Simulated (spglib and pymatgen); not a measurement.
Space group P4/mcc (No. 124); a = 6.1536 Å, b = 6.1536 Å, c = 5.0321 Å, α = 90.00°, β = 90.00°, γ = 90.00°

```csv
atom,site,symmetry,x,y,z
Nb,8m,m..,0.1593,0.3347,0.0000
Co,2a,422,0.0000,0.0000,0.2500
P,2c,422,0.5000,0.5000,0.2500
```

Problem. Generate every atomic position in the conventional cell.

Solution. 12 atoms, in fractional coordinates:

```json
[
 {"atom": "Nb", "x": "0.1593", "y": "0.3347", "z": "0.0000"},
 {"atom": "Nb", "x": "0.1593", "y": "0.6653", "z": "0.5000"},
 {"atom": "Nb", "x": "0.3347", "y": "0.1593", "z": "0.5000"},
 {"atom": "Nb", "x": "0.3347", "y": "0.8407", "z": "0.0000"},
 {"atom": "Nb", "x": "0.6653", "y": "0.1593", "z": "0.0000"},
 {"atom": "Nb", "x": "0.6653", "y": "0.8407", "z": "0.5000"},
 {"atom": "Nb", "x": "0.8407", "y": "0.3347", "z": "0.5000"},
 {"atom": "Nb", "x": "0.8407", "y": "0.6653", "z": "0.0000"},
 {"atom": "Co", "x": "0.0000", "y": "0.0000", "z": "0.2500"},
 {"atom": "Co", "x": "0.0000", "y": "0.0000", "z": "0.7500"},
 {"atom": "P", "x": "0.5000", "y": "0.5000", "z": "0.2500"},
 {"atom": "P", "x": "0.5000", "y": "0.5000", "z": "0.7500"}
]
```

The structure is the DFT-relaxed one (GGA, GGA+U or r2SCAN) of Materials Project entry mp-21447. Analysis: spglib and pymatgen, 0.01 Å.
